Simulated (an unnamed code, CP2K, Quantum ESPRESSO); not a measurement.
## Li3LaSb2 (P1, 6 atoms in the cell) computed with different codes at matched settings

Self-consistent single point, at a second geometry (atoms moved at random). First geometry:

```
CELL_PARAMETERS angstrom
      4.72095     0.00000     0.00000
     -2.36047     4.08846     0.00000
      0.00000     0.00000     7.60762
ATOMIC_POSITIONS crystal
  Li 0.00000 0.00000 0.50000
  Li 0.66667 0.33333 0.35706
  Li 0.33333 0.66667 0.64294
  La 0.00000 0.00000 0.00000
  Sb 0.33333 0.66667 0.25864
  Sb 0.66667 0.33333 0.74136
```

Second geometry:
```
CELL_PARAMETERS angstrom
      4.72095     0.00000     0.00000
     -2.36047     4.08846     0.00000
      0.00000     0.00000     7.60762
ATOMIC_POSITIONS crystal
  Li 0.99682 0.99467 0.49980
  Li 0.66477 0.32983 0.36212
  Li 0.33479 0.66878 0.63965
  La 0.99740 0.99724 0.99831
  Sb 0.32793 0.66417 0.25762
  Sb 0.67829 0.34532 0.74250
```

Shared settings, as the unnamed code writes them: kpoints.mp_grid.grid = 4 4 3; scf.occupations.method = fermi_dirac; scf.occupations.width = 0.0037 Ry. Potentials and cutoffs stand in the table.

| code | model | ΔF from the first geometry (meV/atom) | pressure (GPa) | largest force (eV/Å) | gap on the mesh (eV) | cutoff |
|---|---|---|---|---|---|---|
| unnamed code | LDA (PW92), default PAW files made with PBE | 1.0 | -4.80 | 0.237 | 0.431 | default |
| CP2K | LDA (Pade form), GPW, TZVP-MOLOPT-SR-GTH basis, GTH-PADE potentials (GTH_POTENTIALS) | 1.4 | -4.44 | 0.223 | – | grid 500 Ry |
| Quantum ESPRESSO | LDA (PZ), GBRV 1.5 ultrasoft (LDA) pseudopotentials | 1.0 | -4.80 | 0.233 | 0.396 | 40 Ry |

Size of the force on each atom (eV/Å): Sizes of forces hide their directions.

```
code                Li1    Li2    Li3    La4    Sb5    Sb6
----------------  -----  -----  -----  -----  -----  -----
unnamed           0.025  0.099  0.070  0.109  0.202  0.237
CP2K              0.031  0.125  0.086  0.109  0.183  0.223
Quantum ESPRESSO  0.025  0.100  0.071  0.109  0.197  0.233
```

A dash marks a value that a program does not give, or that is left out as unsure.

Gaps are read on the mesh.

On the unnamed code's run: spin-orbit coupling is off.

The spread over the programs that give each value: ΔF from the first geometry within 0.4 meV/atom; pressure within 0.36 GPa; largest force within 0.014 eV/Å; gap on the mesh within 0.035 eV.

CP2K uses small atom-centred bases, whose incompleteness enters pressures, forces and empty levels differently from a plane-wave cutoff. The unnamed code's pressure is given at a fixed set of plane waves, as the other plane-wave codes print theirs. The same LDA comes in different parametrisations, which differ slightly.

The starting cell comes from a database of computed structures (which also holds hypothetical and non-ambient phases and stackings), without a prior relaxation at this level. Its lattice was rescaled by a random factor within 2.5 % of one. For this run, on top of that: atoms moved at random.

Keys are those of the unnamed code.
